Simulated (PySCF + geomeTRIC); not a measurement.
The multiplicity is imposed and other spin states were not computed.

Species: [Cd(F)(OCH3)] (charge 0, multiplicity 1).

**Question.** Give a relaxed geometry from BP86-D3(BJ)/def2-SVP run with PySCF + geomeTRIC.

**Answer.** This is not unique; one that fits is the end point of this relaxation, one of several conformers.
Cartesian coordinates (Å) in one orientation:
```xyz
7

Cd    -0.071     0.123    -0.079
F     -0.870    -1.135     1.158
O      0.712     1.300    -1.460
C      1.226     2.568    -1.102
H      0.473     3.253    -0.638
H      1.575     3.063    -2.038
H      2.105     2.524    -0.413
```
